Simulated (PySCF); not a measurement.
CH6AlAsO, SMILES [OH][Al]([AsH2])[CH3].

The structure is a stationary point at PBE0-D3(BJ)/def2-SVP. The structure was generated by enumeration; whether it is a known compound was not checked. The values are those of a single conformer.

Two levels are set side by side: TDDFT-PBE/def2-SVPD (PySCF) and TDDFT-B3LYP/def2-SVPD (PySCF). Vertical, same geometry. The lowest singlet is HOMO→LUMO 79 %, HOMO→LUMO+1 20 % with PBE and HOMO→LUMO+1 53 %, HOMO→LUMO 45 % with the other functional; states are paired by order. Differences are taken from unrounded values.

```json
[
 {"quantity": "lowest singlet excitation (eV)", "TDDFT-PBE": "4.81"},
 {"quantity": "lowest triplet excitation (TDA) (eV)", "TDDFT-PBE": "4.33"},
 {"quantity": "first bright state (f over 0.05) (eV)", "TDDFT-PBE": "5.02"},
 {"quantity": "its oscillator strength", "TDDFT-PBE": "0.11"}
]
```

**Question.** These are the TDDFT-PBE values. What does TDDFT-B3LYP give? (The exact figures need the calculation; the answer reports its results.)

**Answer.** 
```
quantity                               TDDFT-B3LYP  TDDFT-PBE minus TDDFT-B3LYP
-------------------------------------  -----------  ---------------------------
lowest singlet excitation (eV)                5.10                        -0.29
lowest triplet excitation (TDA) (eV)          4.60                        -0.28
first bright state (f over 0.05) (eV)         5.34                        -0.32
its oscillator strength                       0.15                        -0.03
```

Functionals without exact exchange tend to place singlet excitations lower, as here. Differences between two approximate levels are no errors against the true value.

Rough cost on one machine, each run with all the roots and properties that it gave: TDDFT-B3LYP against TDDFT-PBE about 3 times.
